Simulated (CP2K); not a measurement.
Worked example: self-consistent single point of Cd (P-1, 2 atoms in the cell) in CP2K.

Method: PBE, GPW, DZVP-MOLOPT-SR-GTH basis, GTH-PBE potentials (GTH_POTENTIALS) (CP2K 2026.2).

The change in words: atoms moved at random. Reference geometry:
```xyz
2
Lattice="3.0038 0.0000 0.0000 -1.5019 2.6014 0.0000 0.0000 0.0000 5.6650" Properties=species:S:1:pos:R:3 pbc="T T T"
Cd     0.0000     1.7343     1.4162
Cd     1.5019     0.8671     4.2487
```

Reference input (self-consistent single point, DFT PBE, GPW, DZVP-MOLOPT-SR-GTH basis, GTH-PBE potentials (GTH_POTENTIALS)): CUTOFF = 500 Ry; REL_CUTOFF = 60 Ry; SMEAR/METHOD = GAUSSIAN; SIGMA = 0.1 eV; KPOINTS/SCHEME = MONKHORST-PACK 13 13 6; GAMMA_CENTERED = T; XC_FUNCTIONAL = PBE; Cd/BASIS_SET = DZVP-MOLOPT-SR-GTH-q12; Cd/POTENTIAL = GTH-PBE-q12; METHOD = GPW; EPS_DEFAULT = 1e-11; NGRIDS = 5. This run's input differs from it in these lines:

```diff
@@ -70,4 +70,4 @@
       SCALED
-      Cd       0.33333333     0.66666667     0.25000000
-      Cd       0.66666667     0.33333333     0.75000000
+      Cd       0.34496200     0.66758000     0.26013300
+      Cd       0.65503800     0.33242000     0.73986700
     &END COORD
```

Output, abridged:

```
 SCF WAVEFUNCTION OPTIMIZATION

  Step     Update method      Time    Convergence         Total energy    Change
     1 NoMix/Diag. 0.30E+00      -     0.69917630       -92.3220262375 -9.23E+01
     2 Broy./Diag. 0.30E+00      -     0.05234261       -92.7309379658 -4.09E-01
     3 Broy./Diag. 0.30E+00      -     0.05234713       -92.3152144762  4.16E-01
     4 Broy./Diag. 0.30E+00      -     0.00250890       -92.1270477768  1.88E-01
     5 Broy./Diag. 0.30E+00      -     0.00137095       -92.1319663530 -4.92E-03
     6 Broy./Diag. 0.30E+00      -     0.00009926       -92.1372744158 -5.31E-03
     7 Broy./Diag. 0.30E+00      -     0.00001590       -92.1373852385 -1.11E-04
     8 Broy./Diag. 0.30E+00      -     0.00001865       -92.1373558813  2.94E-05
     9 Broy./Diag. 0.30E+00      -     0.00000082       -92.1373783182 -2.24E-05
  *** SCF run converged in     9 steps ***

  Overlap energy of the core charge distribution:               0.00000000004487
  Self energy of the core charge distribution:               -147.71509096523076
  Core Hamiltonian energy:                                     48.03441197269152
  Hartree energy:                                              20.79691306062837
  Exchange-correlation energy:                                -13.25352365628885
  Smearing free energy correction:                             -0.00008872913295
  Fermi energy:                                                 0.26770534989654

  Total energy:                                               -92.13737831820731
  Total energy (extrapolated to sigma->0):                    -92.13733395364083

   [... lines left out ...]

 STRESS| Analytical stress tensor [bar]
 STRESS|                        x                   y                   z
 STRESS|      x        2.96035138624E+04   8.17195502249E+02   6.71488104999E+02
 STRESS|      y        8.17195502249E+02   2.93155392549E+04   1.01357327373E+01
 STRESS|      z        6.71488104999E+02   1.01357327373E+01   1.53844682817E+04
 STRESS| 1/3 Trace                                             2.47678404663E+04
```

The run converged in 9 iterations. Against the reference run the free energy goes up by 6.7 meV/atom, the pressure goes from 2.23 to 2.48 GPa and the largest force goes from 0.000 to 0.228 eV/Å.

The starting cell has typed, rounded lattice constants, without a prior relaxation at this level. Its lattice was rescaled by a random factor within 2.5 % of one. For this run, on top of that: atoms moved at random. Values carry the incompleteness of an atom-centred basis.

Cost on one core of a shared machine: roughly 40 s.
